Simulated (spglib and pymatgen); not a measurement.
Space group P-62m (No. 189); a = b = 5.7664 Å, c = 3.4181 Å, α = β = 90.00°, γ = 120.00°

```csv
atom,site,symmetry,x,y,z
Fe,3g,m2m,0.4014,0.4014,0.5000
Ni,3f,m2m,0.0000,0.2571,0.0000
P,2c,-6..,0.3333,0.6667,0.0000
P,1b,-62m,0.0000,0.0000,0.5000
```

Task: Which lines does a powder of this crystal give with Mo Kα radiation (λ = 0.71073 Å)?

Result: Simulated powder pattern, Mo Kα, λ = 0.71073 Å (kinematic, ideal powder, no thermal factors, no anomalous dispersion; the 30 strongest lines at most, above 1 %, up to 2θ = 45°):

```
2θ (°)  d (Å)  I/Imax (%)         hkl
------  -----  ----------  ----------
8.16    4.994         2.7  (1 0 -1 0)
11.94   3.418         1.9      (0001)
14.16   2.883         4.7  (1 1 -2 0)
14.48   2.821         3.4  (1 0 -1 1)
18.56   2.204         100  (1 1 -2 1)
20.30   2.016          55  (2 0 -2 1)
21.70   1.887          42  (2 1 -3 0)
24.00   1.709          24      (0002)
24.65   1.665          22  (3 0 -3 0)
24.84   1.652          17  (2 1 -3 1)
29.73   1.385         6.3  (3 1 -4 0)
31.04   1.328         2.9  (2 2 -4 1)
32.14   1.284          10  (3 1 -4 1)
32.58   1.267          22  (2 1 -3 2)
33.07   1.248         3.0  (4 0 -4 0)
34.68   1.192          14  (3 0 -3 2)
35.28   1.173         4.8  (4 0 -4 1)
36.14   1.146         3.0  (3 2 -5 0)
38.06   1.090         1.7  (4 1 -5 0)
38.19   1.086          19  (3 2 -5 1)
38.57   1.076         4.8  (3 1 -4 2)
39.19   1.060         8.3  (1 1 -2 3)
40.03   1.038         3.0  (4 1 -5 1)
40.10   1.037         5.8  (2 0 -2 3)
41.28   1.008         2.6  (4 0 -4 2)
41.69   0.999         2.1  (5 0 -5 0)
42.73   0.975         2.7  (2 1 -3 3)
43.52   0.959         3.4  (5 0 -5 1)
43.85   0.952         2.8  (3 2 -5 2)
44.24   0.944         3.1  (4 2 -6 0)
```

Coordinates from mp-1080653 of the Materials Project (computed, not measured). (spglib and pymatgen; tolerance 0.01 Å.)
